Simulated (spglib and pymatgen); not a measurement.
```cif
data_AgF12Ta2
_chemical_formula_sum 'Ta2 Ag1 F12'
_space_group_name_H-M_alt 'P-1'
_space_group_IT_number 2
_space_group_name_Hall '-P 1'
_cell_length_a 5.06550
_cell_length_b 5.50659
_cell_length_c 8.93070
_cell_angle_alpha 76.305
_cell_angle_beta 87.907
_cell_angle_gamma 63.920
loop_
_atom_site_label
_atom_site_type_symbol
_atom_site_symmetry_multiplicity
_atom_site_Wyckoff_symbol
_atom_site_fract_x
_atom_site_fract_y
_atom_site_fract_z
_atom_site_occupancy
Ta1 Ta 2 i 0.22816 0.51809 0.72167 1
Ag1 Ag 1 a 0.00000 0.00000 0.00000 1
F1 F 2 i 0.17597 0.25819 0.27507 1
F2 F 2 i 0.19667 0.26962 0.92169 1
F3 F 2 i 0.71235 0.25655 0.45246 1
F4 F 2 i 0.18637 0.27422 0.62276 1
F5 F 2 i 0.35780 0.70253 0.22291 1
F6 F 2 i 0.72903 0.26568 0.13635 1
```

Q: Decompose the zone-centre vibrations into irreducible representations and say which are IR or Raman active.

A: Point group -1, 15 atoms in the primitive cell, 45 modes. Γ = 21Ag + 24Au. Acoustic: 3Au. IR active: 21Au. Raman active: 21Ag. Silent: none. (Labels as in phonopy's character tables, standard setting.)

Q: State what symmetry allows for the dielectric, piezoelectric and elastic tensors.

A: 
- Point group = -1
- Centre of inversion = yes
- Chiral (Sohncke) group = no
- Spontaneous polarisation = forbidden
- Dielectric tensor = 6 independent; non-zero ε11, ε22, ε33, ε23, ε13, ε12
- Piezoelectric tensor = all zero
- Elastic tensor = 21 independent; non-zero C11, C12, C13, C14, C15, C16, C22, C23, C24, C25, C26, C33, C34, C35, C36, C44, C45, C46, C55, C56, C66

(Cartesian frame: a along x, b in the xy plane; Voigt indices.)

Coordinates from mp-28375 of the Materials Project (computed, not measured). By spglib and pymatgen, symprec 0.01 Å.
